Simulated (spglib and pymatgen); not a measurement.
Simulated powder pattern, Fe Kα, λ = 1.93735 Å (kinematic, ideal powder, no thermal factors, no anomalous dispersion; the 14 strongest lines at most, above 1 %, up to 2θ = 90°):

```json
[
 {"2θ (°)": "24.19", "I/Imax (%)": "9.0"},
 {"2θ (°)": "39.93", "I/Imax (%)": "52"},
 {"2θ (°)": "40.06", "I/Imax (%)": "100"},
 {"2θ (°)": "47.23", "I/Imax (%)": "4.8"},
 {"2θ (°)": "47.46", "I/Imax (%)": "1.8"},
 {"2θ (°)": "49.55", "I/Imax (%)": "11"},
 {"2θ (°)": "57.74", "I/Imax (%)": "36"},
 {"2θ (°)": "58.15", "I/Imax (%)": "18"},
 {"2θ (°)": "63.52", "I/Imax (%)": "1.1"},
 {"2θ (°)": "63.71", "I/Imax (%)": "2.2"},
 {"2θ (°)": "72.60", "I/Imax (%)": "38"},
 {"2θ (°)": "72.87", "I/Imax (%)": "19"},
 {"2θ (°)": "86.14", "I/Imax (%)": "11"},
 {"2θ (°)": "86.48", "I/Imax (%)": "22"}
]
```

Question: To which candidate does the pattern belong?
A. Sr2TiMoO6, I4/m (No. 87), a = b = 5.6741 Å, c = 7.9736 Å, α = β = γ = 90.00°
B. SrMo2Se2O11, P-1 (No. 2), a = 8.1017 Å, b = 8.2774 Å, c = 8.9650 Å, α = 83.05°, β = 65.59°, γ = 67.29°
C. Sr2TiRuO6, P4/mmm (No. 123), a = b = 3.9474 Å, c = 7.9557 Å, α = β = γ = 90.00°
D. SrTi4(PO4)6, R-3, hexagonal axes (No. 148), a = b = 8.4799 Å, c = 22.7759 Å, α = β = 90.00°, γ = 120.00°

Answer: A, Sr2TiMoO6, I4/m (No. 87), a = b = 5.6741 Å, c = 7.9736 Å, α = β = γ = 90.00°

Other candidates: Sr2TiRuO6, DFT-relaxed, Materials Project mp-1218387; SrMo2Se2O11, DFT-relaxed, Materials Project mp-1200408; SrTi4(PO4)6, DFT-relaxed, Materials Project mp-17298.

Structure: Materials Project mp-1078580, relaxed with DFT. Analysis: spglib and pymatgen, 0.01 Å.
